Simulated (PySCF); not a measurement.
Gas-phase reaction: 3 C₃H₆ (cyclic) = 2 C₃H₇ (n-propyl) + C₃H₄ (propyne)

Computed with PySCF and rigid-rotor harmonic-oscillator thermochemistry at 1 bar. 'Table' is the NASA 1993 thermochemical table (part measured, part estimated). † marks an energy on the PBE0/def2-TZVP geometry and frequencies; other levels use their own. 6-31G* has spherical d functions here. Open shells (unrestricted): C₃H₇ (n-propyl) (multiplicity 2); the rest are closed-shell singlets. B3LYP is the form with VWN-RPA correlation. No R ln 2 is added for the mirror-image form of C₃H₇ (n-propyl). The harmonic model lacks anharmonicity and excited electronic states, which grow with temperature; levels with a mode under 35 cm⁻¹ are left out. Internal rotation in C₃H₇ (n-propyl) is treated as a harmonic vibration of one conformer, which makes the entropy rough. The table's entry may be an old estimate for C₃H₇ (n-propyl) (not checked at source).

```csv
level,"ΔH°(298 K), kJ",minus table,"ΔG°(2500 K), kJ"
table,225.6,-,-85.4
B3LYP/def2-TZVP†,197.8,-27.8,-140.8
HF/6-31G*,104.0,-121.6,-219.2
PBE0/def2-TZVP,249.2,23.6,-89.3
r2SCAN/def2-TZVP†,209.8,-15.8,-128.7
ωB97X-V/def2-TZVP†,258.7,33.1,-79.8
```
